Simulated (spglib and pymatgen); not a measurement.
**Ho3(GePd)4: a form to analyse**

An unreduced description of a crystal follows.

```cif
data_Ge4Ho3Pd4
_chemical_formula_sum 'Ge4 Ho3 Pd4'
_space_group_name_H-M_alt 'P 1'
_space_group_IT_number 1
_cell_length_a 14.45947
_cell_length_b 8.04429
_cell_length_c 8.04428
_cell_angle_alpha 61.130
_cell_angle_beta 26.007
_cell_angle_gamma 41.311
loop_
_space_group_symop_operation_xyz
  'x, y, z'
loop_
_atom_site_label
_atom_site_type_symbol
_atom_site_fract_x
_atom_site_fract_y
_atom_site_fract_z
_atom_site_occupancy
Ge1 Ge 0.36279 0.58941 0.56607 1
Ge2 Ge 0.73981 0.58941 0.81203 1
Ge3 Ge 0.55130 0.30781 0.90745 1
Ge4 Ge 0.55130 0.87101 0.47065 1
Ho1 Ho 0.05130 0.21497 0.81461 1
Ho2 Ho 0.55130 0.08941 0.68905 1
Ho3 Ho 0.05130 0.96385 0.56349 1
Pd1 Pd 0.25217 0.76538 0.96328 1
Pd2 Pd 0.85043 0.41344 0.41482 1
Pd3 Pd 0.25217 0.41344 0.61134 1
Pd4 Pd 0.85043 0.76538 0.76676 1
```

Question: Find the space group, the conventional cell and the occupied Wyckoff positions.

Answer: Orthorhombic, point group mmm, Pearson symbol oI22; the primitive cell holds 11 atoms. Sites, in one of the equivalent choices of origin:

Space group Immm (No. 71); a = 4.144 Å, b = 7.054 Å, c = 13.853 Å, α = β = γ = 90.00°

| atom | site | symmetry | x | y | z |
|---|---|---|---|---|---|
| Ho | 4j | mm2 | 0.0000 | 0.5000 | 0.1256 |
| Ho | 2a | mmm | 0.0000 | 0.0000 | 0.0000 |
| Ge | 4i | mm2 | 0.0000 | 0.0000 | 0.2184 |
| Ge | 4h | m2m | 0.0000 | 0.1885 | 0.5000 |
| Pd | 8l | m.. | 0.0000 | 0.2991 | 0.3240 |

The structure is the DFT-relaxed one (GGA, GGA+U or r2SCAN) of Materials Project entry mp-3354. By spglib and pymatgen, symprec 0.01 Å.
